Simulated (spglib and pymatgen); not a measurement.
Total pair distribution g(r) of the ideal crystal, all pairs weighted alike, broadened by a Gaussian of σ = 0.08 Å:

| r (Å) | g(r) |
|---|---|
| 2.1 | 0.00 |
| 2.2 | 0.02 |
| 2.3 | 0.59 |
| 2.4 | 3.14 |
| 2.5 | 3.81 |
| 2.6 | 2.04 |
| 2.7 | 2.50 |
| 2.8 | 1.73 |
| 2.9 | 1.63 |
| 3.0 | 2.16 |
| 3.1 | 0.79 |
| 3.2 | 0.06 |
| 3.3 | 0.00 |
| 3.4 | 0.00 |
| 3.5 | 0.00 |
| 3.6 | 0.14 |
| 3.7 | 1.09 |
| 3.8 | 2.23 |
| 3.9 | 1.40 |
| 4.0 | 0.63 |
| 4.1 | 0.25 |
| 4.2 | 0.03 |
| 4.3 | 0.00 |
| 4.4 | 0.09 |
| 4.5 | 0.97 |
| 4.6 | 2.72 |
| 4.7 | 2.26 |
| 4.8 | 1.40 |
| 4.9 | 1.56 |
| 5.0 | 1.24 |
| 5.1 | 1.85 |
| 5.2 | 1.32 |
| 5.3 | 0.89 |
| 5.4 | 1.00 |
| 5.5 | 0.59 |
| 5.6 | 0.35 |
| 5.7 | 0.25 |
| 5.8 | 0.30 |
| 5.9 | 0.73 |
| 6.0 | 0.91 |

Which structure gives this pair distribution?
A. Li(SiRh)2, P4/mbm (No. 127), a = b = 6.9888 Å, c = 2.7407 Å, α = β = γ = 90.00°
B. LaSi3Rh, I4mm (No. 107), a = b = 4.2697 Å, c = 9.8693 Å, α = β = γ = 90.00°
C. Li(NdSi)2, P4/mbm (No. 127), a = b = 7.4585 Å, c = 4.2633 Å, α = β = γ = 90.00°
D. EuSi3Rh, I4mm (No. 107), a = b = 4.2108 Å, c = 9.8850 Å, α = β = γ = 90.00°

A, Li(SiRh)2, P4/mbm (No. 127), a = b = 6.9888 Å, c = 2.7407 Å, α = β = γ = 90.00°

Other candidates: Li(NdSi)2, DFT-relaxed, Materials Project mp-1091362; EuSi3Rh, DFT-relaxed, Materials Project mp-1068807; LaSi3Rh, DFT-relaxed, Materials Project mp-1070124.

Coordinates from mp-975044 of the Materials Project (computed, not measured). Analysis: spglib and pymatgen, 0.01 Å.
